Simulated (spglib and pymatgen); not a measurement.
KAs2F7: one structure

Space group P2₁/c (No. 14); a = 10.713 Å, b = 7.268 Å, c = 8.614 Å, α = 90.00°, β = 110.59°, γ = 90.00°

```tsv
atom	site	symmetry	x	y	z
K	4e	1	0.0788	0.8451	0.2243
As	4e	1	0.2302	0.3154	0.1665
As	4e	1	0.5945	0.3275	0.3755
F	4e	1	0.3710	0.4992	0.1994
F	4e	1	0.1812	0.1297	0.4530
F	4e	1	0.1359	0.4948	0.2111
F	4e	1	0.3850	0.0603	0.0562
F	4e	1	0.6268	0.3792	0.1939
F	4e	1	0.2333	0.7915	0.0175
F	4e	1	0.0653	0.1804	0.1008
```

Which reflections appear in the electron diffraction pattern down [112]?

one of each Friedel pair, out to 0.75 1/Å (kinematic intensities, thin crystal, no double diffraction; above 0.5 % of the strongest):

```
hkl      g (1/Å)  d (Å)  I (%)
-------  -------  -----  -----
1 1 -1     0.189  5.303    4.9
0 2 -1     0.302  3.313    100
3 -1 -1    0.313  3.199     51
2 -2 0     0.340  2.942    3.6
3 1 -2     0.343  2.914     58
1 -3 1     0.452  2.212     13
4 -2 -1    0.464  2.155    5.9
1 3 -2     0.474  2.111     29
3 3 -3     0.566  1.768    3.8
2 -4 1     0.613  1.632     14
6 -2 -2    0.625  1.600    8.3
5 -3 -1    0.625  1.600    4.1
2 4 -3     0.655  1.527    1.7
7 -1 -3    0.680  1.471    4.8
7 1 -4     0.713  1.402    0.6
1 -5 2     0.750  1.334    5.9
```

Structure: Materials Project mp-28085, relaxed with DFT. Worked out with spglib and pymatgen to 0.01 Å.
